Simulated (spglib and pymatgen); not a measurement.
TmSb is modelled in the cubic space group Fm-3m (No. 225), the rock salt structure, Pearson symbol cF8. Lattice parameters: a = 6.119 Å, b = 6.119 Å, c = 6.119 Å, α = 90.00°, β = 90.00°, γ = 90.00°. Tm on 4b is surrounded by 6 Sb at 3.060 Å (octahedral). Sb on 4a is surrounded by 6 Tm at 3.060 Å (octahedral). (Neighbours: up to the widest gap in distance over summed covalent radii, below 1.35, at either atom; cation-cation contacts left out.)

Question: Compute the powder pattern for neutron radiation (λ = 1.5401 Å).

Answer: Simulated powder pattern, neutron, λ = 1.5401 Å (kinematic, ideal powder, no thermal factors, coherent scattering alone; the 30 strongest lines at most, above 1 %, up to 2θ = 90°):

```csv
2θ (°),I/Imax (%),hkl
25.18,2.4,(111)
29.15,97,(200)
41.70,100,(220)
49.34,2.1,(311)
51.69,46,(222)
60.44,27,(400)
66.53,1.3,(331)
68.49,90,(420)
76.12,79,(422)
81.67,1.4,(511)+(333)
```

The structure is the DFT-relaxed one (GGA, GGA+U or r2SCAN) of Materials Project entry mp-2520. By spglib and pymatgen, symprec 0.01 Å.
